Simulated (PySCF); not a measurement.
Gas-phase reaction: trisilylamine + 2 SiH₃ → H₃SiNH₂ + i-Si₄H₁₀

Method: PySCF energies plus ideal-gas RRHO corrections (1 bar). † marks an energy on the PBE0/def2-TZVP geometry and frequencies; other levels use their own. Open shells (unrestricted): SiH₃ (multiplicity 2); the rest are closed-shell singlets. H₃SiNH₂: computed as isolated molecules; such fragments, hydroxides, amides, oligomers or adducts are transient or little studied in the gas. The harmonic model lacks anharmonicity and excited electronic states, which grow with temperature; levels with a mode under 35 cm⁻¹ are left out. Internal rotation in trisilylamine, H₃SiNH₂, i-Si₄H₁₀ is treated as a harmonic vibration of one conformer, which makes the entropy rough.

| level | ΔE electronic, kJ | ΔH°(298 K), kJ | ΔS°(298 K), J/K | ΔG°(2500 K), kJ |
|---|---|---|---|---|
| HF/def2-TZVP† | -115 | -93 | -127 | 183 |
| PBE0/def2-SVP† | -264 | -242 | -127 | 34 |
| PBE0/def2-TZVP | -252 | -229 | -127 | 46 |
| ωB97M-V/def2-TZVP† | -235 | -213 | -127 | 63 |
| ωB97X-V/def2-TZVP† | -249 | -227 | -127 | 49 |
ΔH° is lowest at PBE0/def2-SVP† and highest at HF/def2-TZVP†. No reference value is set beside these.
